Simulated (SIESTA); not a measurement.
A user runs SIESTA on Zn₃CoS₄ (P-4m2, 8 atoms in the cell) and asks whether the run is sound. The aim is a self-consistent single point with DFT, GGA PBEsol, numerical atomic orbitals DZP, PseudoDojo PBEsol standard norm-conserving potentials (rewritten from UPF to PSML).

Cell that was meant: a = 3.8228 Å, b = 3.8228 Å, c = 10.7915 Å, α = 90.00°, β = 90.00°, γ = 90.00°.

Part of the input:

```
XC.authors                   PBEsol
PAO.BasisSize                DZP
PAO.EnergyShift              0.01 Ry
PAO.SplitNorm                0.001
PAO.SplitTailNorm            false
MeshCutoff                   400 Ry
%block kgrid.MonkhorstPack
    5   0   0  0.0
```

Log, with long lists cut:

```
reinit: Reading from file input.fdf

reinit: System Name: Zn3CoS4
reinit: System Label: Zn3CoS4

NOTE on units for spin output:
   [... lines left out ...]
new_DM -- step:     1
Initializing Density Matrix...

Attempting to read DM from file... Failed...
initDM: WARNING: atom 1 has a closed-shell and cannot be polarized
initDM: WARNING: atom 2 has a closed-shell and cannot be polarized
initDM: WARNING: atom 3 has a closed-shell and cannot be polarized
DM filled with atomic data (user-defined):

InitMesh: MESH = 48 x 48 x 144 = 331776
InitMesh: Mesh cutoff (required, used) =   400.000   435.736 Ry

stepf: Methfessel-Paxton step function
       Using Hermite-Gauss polynomials of order  1
        iscf     Eharris(eV)        E_KS(eV)     FreeEng(eV)     dDmax    Ef(eV) dHmax(eV)
   scf:    1   -22017.525757   -22274.107518   -22274.105446 15.426764 -0.402240 60.024516
     spin moment: {S} , |S| = {        0.0        0.0    0.98485 }     0.98485
   scf:    2   -22203.182803   -22337.767937   -22337.768155 24.704001  0.931629 59.173309
     spin moment: {S} , |S| = {        0.0        0.0    3.72089 }     3.72089
   scf:    3   -22419.254487   -22396.227893   -22396.230923 25.964386 -1.133953 14.565594
   [... lines left out ...]
     spin moment: {S} , |S| = {        0.0        0.0    2.94769 }     2.94769
   scf:   20   -22406.799699   -22406.799702   -22406.799828  0.000286 -2.943974  0.000510
     spin moment: {S} , |S| = {        0.0        0.0    2.94768 }     2.94768
   scf:   21   -22406.799691   -22406.799697   -22406.799828  0.000412 -2.944064  0.000265
     spin moment: {S} , |S| = {        0.0        0.0    2.94769 }     2.94769
   scf:   22   -22406.799694   -22406.799695   -22406.799828  0.000083 -2.944055  0.000190
     spin moment: {S} , |S| = {        0.0        0.0    2.94773 }     2.94773
SCF Convergence by DM+H criterion
max |DM_out - DM_in|         :     0.0000834728
max |H_out - H_in|      (eV) :     0.0001896179
SCF cycle converged after 22 iterations

Using DM_out to compute the final energy and forces

siesta: E_KS(eV) =           -22406.7997

siesta: E_KS - E_eggbox =    -22406.7997

siesta: Atomic forces (eV/Ang):
     1    0.000000   -0.000000    0.046039
     2    0.000000    0.000000   -0.046039
     3   -0.000000    0.000000   -0.000000
     4    0.000000   -0.000000    0.000000
     5    0.000000   -0.000000   -0.063862
     6    0.000000   -0.000000    0.063862
     7    0.000000   -0.000000   -0.232760
     8    0.000000    0.000000    0.232760
   Tot    0.000000   -0.000000   -0.000000
   Max    0.232760
   [... lines left out ...]
siesta: FreeEng =    -22406.799828
siesta: Cell volume =        157.703850 Ang**3
siesta:         -56.36942715        -64.29281924  kBar
   [... lines left out ...]
     2     0.425147   19.574853    0.023096  Zn
     3     0.415970   19.584030    0.004989  Zn
     4     0.169632   16.830368    2.491854  Co
     5    -0.411414    6.411414    0.023463  S
     6    -0.411414    6.411414    0.023463  S
     7    -0.306534    6.306534    0.178884  S
     8    -0.306534    6.306534    0.178884  S
 Total     0.000000                2.947729
```

Is anything amiss in this input, and did it matter?

The run is not sound. The fault is a split norm that is too small. The second zeta is cut where the first orbital's tail holds this norm, and too small a value may not be reachable. To fix it, use the usual split norm. The run converged in 22 iterations without an error; against the sound input the free energy goes up by 94.4 meV/atom, the pressure goes from -6.36 to -5.64 GPa, the largest force goes from 0.408 to 0.233 eV/Å and the size of the net moment stays at 0.37 μB/atom. The full log also holds: “* WARNING: effective split_norm is quite small. Orbitals will be very similar.”.

An input that runs soundly differs in these lines (not the only fix; some lines may just follow from the change or write a value another way):
```diff
-PAO.SplitNorm                0.001
-PAO.SplitTailNorm            false
```

With that input, the run converged in 19 iterations: free energy E − TS -22407.5551 eV; Fermi level (on the code's own zero) -3.07 eV; pressure -6.36 GPa; largest force (vector length) 0.408 eV/Å; size of the cell's spin moment 2.94 μB (DFT, GGA PBEsol, numerical atomic orbitals DZP, PseudoDojo PBEsol standard norm-conserving potentials (rewritten from UPF to PSML)).

On the sound input: the starting cell comes from a database of computed structures (which also holds hypothetical and non-ambient phases and stackings), without a prior relaxation at this level. With one magnetic atom in the cell only a parallel order is possible. Values carry the incompleteness of an atom-centred basis. With a pressure of about -6 GPa the cell is away from its equilibrium volume at this level.
